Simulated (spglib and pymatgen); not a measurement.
This cell was written in a non-standard basis with a shifted origin.

```
CELL_PARAMETERS angstrom
      8.97895     0.00000     0.00000
     -8.97895     0.00000    -4.04054
      4.48948     7.77600     4.04054
ATOMIC_POSITIONS crystal
  Al 0.53059 0.05346 0.83392
  Al 0.82766 0.35054 0.13099
  Al 0.53059 0.85054 0.13099
  Al 0.23351 0.35054 0.13099
  Al 0.03059 0.35054 0.63099
  Al 0.53059 0.64761 0.42807
  Al 0.23351 0.05346 0.83392
  Al 0.82766 0.64761 0.42807
  Al 0.53059 0.35054 0.63099
  Ni 0.21140 0.21216 0.49262
  Ni 0.39221 0.03135 0.31180
  Ni 0.66897 0.66973 0.95018
  Ni 0.84978 0.03135 0.31180
  Ni 0.84978 0.48892 0.76937
  Ni 0.21140 0.66973 0.95018
  Tb 0.86392 0.01721 0.79766
  Tb 0.19726 0.68387 0.46433
  Tb 0.03059 0.85054 0.13099
```

Task: What is the symmetry of this crystal? Give space group, standard cell and sites.

Result: Hexagonal, point group 6/mmm, Pearson symbol hP18; the primitive cell holds 18 atoms. Sites, in one of the equivalent choices of origin:

Space group P6/mmm (No. 191); a = 8.9790 Å, b = 8.9790 Å, c = 4.0405 Å, α = 90.00°, β = 90.00°, γ = 120.00°

```csv
atom,site,symmetry,x,y,z
Tb,2d,-6m2,0.3333,0.6667,0.5000
Tb,1a,6/mmm,0.0000,0.0000,0.0000
Al,3f,mmm,0.0000,0.5000,0.0000
Al,6k,m2m,0.2971,0.2971,0.5000
Ni,6l,mm2,0.1808,0.3616,0.0000
```

The structure is the DFT-relaxed one (GGA, GGA+U or r2SCAN) of Materials Project entry mp-1208327. By spglib and pymatgen, symprec 0.01 Å.
